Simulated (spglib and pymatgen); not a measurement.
```yaml
crystal:
  lattice:
    - [4.66219, 0.00000, 0.00000]
    - [-2.33110, 4.03757, 0.00000]
    - [0.00000, 0.00000, 7.44920]
  atoms:
    - { symbol: Dy, position: [0.00000, 0.00000, 0.74725] }
    - { symbol: Dy, position: [0.00000, 0.00000, 0.24725] }
    - { symbol: Sn, position: [0.33333, 0.66667, 0.47311] }
    - { symbol: Sn, position: [0.66667, 0.33333, 0.97311] }
    - { symbol: Au, position: [0.66667, 0.33333, 0.57814] }
    - { symbol: Au, position: [0.33333, 0.66667, 0.07814] }
```

Q: Compute the reciprocal basis b1, b2, b3 (a_i·b_j = 2π δ_ij).

A: rows in 1/Å:
```
1.3477  0.7781  0.0000
0.0000  1.5562  0.0000
0.0000  0.0000  0.8435
```

Zone volume 1.769 Å⁻³.

Q: Reduce the Γ-centred 6×6×4 Monkhorst–Pack mesh by symmetry and time reversal: how many points are left?

A: 21 of 144.

The structure is the DFT-relaxed one (GGA, GGA+U or r2SCAN) of Materials Project entry mp-31414. Worked out with spglib and pymatgen to 0.01 Å.
